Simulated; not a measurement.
# Depolarisation of Te on Pd(111): the Topping model put to the test

In Topping's model the dipole per adsorbate falls as μ = μ₀/(1 + 9αn^(3/2)), with n the density and α a polarisability, so 1/μ is a straight line in n^(3/2).

How it was computed: unnamed code, plane waves with PAW datasets (the program's set soft_2), LDA; 4 layers at the tabulated experimental lattice constant with the lower two held, adsorbates relaxed from the hcp site, dipole correction. μ is the change of the cell's dipole per adsorbate, positive end outwards.

| run | n^(3/2) (nm⁻³) | 1/μ (1/D) |
| --- | --- | --- |
| 0.111 ML | 2.21 | 1.190 |
| 0.25 ML | 7.45 | ? |
| 1 ML | 59.62 | 2.628 |

Q: Estimate the withheld value from the rows shown.

Two rows fix a line: slope = (2.628 − 1.190) / (59.62 − 2.21) = 0.02505, intercept 1.13458. The intercept gives μ₀ = 1/1.1346 = 0.88 D, and slope over intercept 9α = 0.022 nm³, or α = 2 Å³, an effective value that holds the metal's image. At 7.45 it gives 0.02505 × 7.45 + 1.13458 = 1.321 1/D. Rounding of the rows alone allows about ±0.001 1/D there; two rows can't show whether the line holds.

The run itself gives 1.542 1/D: a miss of +0.221 1/D, or 14.3 % of the value. In dipoles that is 0.76 D predicted against 0.65 D found. A miss this large means that the model doesn't hold over this range, and μ₀ and α above are fit values without physical meaning.

Caveats: Heights and bonding change with coverage, which the model leaves out; its factor is about 9 for square and hexagonal arrays and differs for rectangular ones and rows; and slabs this thin add errors of their own. Other coverages were run too and are left out of this fit, which takes cells with one adsorbate each. The test is put only to electropositive adsorbates whose dipole falls by a fifth or more between the two rows shown.

Wall times in the study that this comes from, which may hold more runs than are used here (cutoff 420 eV), all on 4 threads of Arm Neoverse V1, shared host:

| run | level | formula | atoms | k-mesh | wall time |
| --- | --- | --- | --- | --- | --- |
| relaxation of atoms | LDA | Pd | 4 | 12×12×1 | 13 s |
| relaxation of atoms | LDA | TePd36 | 37 | 4×4×1 | 19 min |
| relaxation of atoms and DOS | LDA | TePd16 | 17 | 6×6×1 | 4 min |
| relaxation of atoms and DOS | LDA | TePd8 | 18 | 6×6×1 | 7.9 min |
| relaxation of atoms | LDA | TePd4 | 5 | 12×12×1 | 28 s |
| SCF | LDA | TePd16 | 17 | 6×6×1 | 52 s |
| SCF | LDA | Pd | 16 | 6×6×1 | 44 s |
| SCF | LDA, spin-polarised | Te | 1 | 6×6×1 | 8.1 s |
